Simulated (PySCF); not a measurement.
Gas-phase reaction: C2H2 (acetylene) + 2 Si2H6 ⇌ (CH3)2SiH2 + c-Si3H6

Method: PySCF energies plus ideal-gas RRHO corrections (1 bar). † marks an energy on the PBE0/def2-TZVP geometry and frequencies. MP2 and CCSD(T) freeze the core. All species are closed-shell singlets. B3LYP is the form with VWN-RPA correlation. c-Si3H6: computed as isolated molecules; such fragments, hydroxides, amides, oligomers or adducts are transient or little studied in the gas. MP2 isn't extrapolated to the basis-set limit; its ΔH°(298 K) is -197.4 kJ in def2-SVP and -208.1 kJ in def2-TZVPP. CCSD(T) isn't extrapolated to the basis-set limit; its ΔH°(298 K) is -185.4 kJ in def2-SVP and -197.4 kJ in def2-TZVPP. The harmonic model lacks anharmonicity and excited electronic states, which grow with temperature; levels with a mode under 35 cm⁻¹ are left out. Internal rotation in Si2H6, (CH3)2SiH2 is treated as a harmonic vibration of one conformer, which makes the entropy rough.

ΔH° and ΔS° at 298 K: B3LYP/def2-TZVP† -181 kJ, -143 J/K; CCSD(T)/def2-SVP† -185 kJ, -143 J/K; HF/def2-TZVP† -138 kJ, -143 J/K; M06-2X/def2-TZVP† -213 kJ, -143 J/K; MP2/def2-TZVPP† -208 kJ, -143 J/K.

With the heat capacities included, give log10 K (1 bar) at 800, 1600, 1800, 2000, 2500 K from B3LYP/def2-TZVP†, CCSD(T)/def2-SVP†, HF/def2-TZVP†, M06-2X/def2-TZVP†, MP2/def2-TZVPP†.


| T (K) | B3LYP/def2-TZVP† | CCSD(T)/def2-SVP† | HF/def2-TZVP† | M06-2X/def2-TZVP† | MP2/def2-TZVPP† |
|---|---|---|---|---|---|
| 800 | 4.2 | 4.5 | 1.4 | 6.3 | 6.0 |
| 1600 | -1.7 | -1.6 | -3.1 | -0.7 | -0.8 |
| 1800 | -2.4 | -2.2 | -3.6 | -1.5 | -1.6 |
| 2000 | -2.9 | -2.8 | -4.0 | -2.1 | -2.2 |
| 2500 | -3.8 | -3.7 | -4.7 | -3.1 | -3.2 |
